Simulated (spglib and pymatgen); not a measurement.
Simulated powder pattern, Fe Kα, λ = 1.93735 Å (kinematic, ideal powder, no thermal factors, no anomalous dispersion; the 14 strongest lines at most, above 1 %, up to 2θ = 90°):

```json
[
 {"2θ (°)": "24.67", "I/Imax (%)": "8.5"},
 {"2θ (°)": "27.82", "I/Imax (%)": "28"},
 {"2θ (°)": "29.52", "I/Imax (%)": "61"},
 {"2θ (°)": "40.12", "I/Imax (%)": "14"},
 {"2θ (°)": "44.27", "I/Imax (%)": "67"},
 {"2θ (°)": "47.66", "I/Imax (%)": "100"},
 {"2θ (°)": "49.52", "I/Imax (%)": "5.4"},
 {"2θ (°)": "64.01", "I/Imax (%)": "3.3"},
 {"2θ (°)": "68.58", "I/Imax (%)": "12"},
 {"2θ (°)": "73.01", "I/Imax (%)": "3.6"},
 {"2θ (°)": "79.71", "I/Imax (%)": "13"},
 {"2θ (°)": "82.53", "I/Imax (%)": "20"},
 {"2θ (°)": "84.29", "I/Imax (%)": "19"},
 {"2θ (°)": "86.62", "I/Imax (%)": "18"}
]
```

Question: To which candidate does the pattern belong?
A) SiC, P6₃mc (No. 186), a = b = 3.0735 Å, c = 5.0453 Å, α = β = 90.00°, γ = 120.00°
B) B4C, Cm (No. 8), a = 8.7550 Å, b = 5.5940 Å, c = 5.0465 Å, α = γ = 90.00°, β = 118.80°
C) B13C2, R-3m, hexagonal axes (No. 166), a = b = 5.6487 Å, c = 12.0875 Å, α = β = 90.00°, γ = 120.00°
D) SiC, P6₃mc (No. 186), a = b = 3.0766 Å, c = 15.0981 Å, α = β = 90.00°, γ = 120.00°

Answer: C, B13C2, R-3m, hexagonal axes (No. 166), a = b = 5.6487 Å, c = 12.0875 Å, α = β = 90.00°, γ = 120.00°

Other candidates: B4C, DFT-relaxed, Materials Project mp-1238815; SiC, DFT-relaxed, Materials Project mp-7631; SiC, DFT-relaxed, Materials Project mp-7140.

Coordinates from mp-576 of the Materials Project (computed, not measured). Worked out with spglib and pymatgen to 0.01 Å.
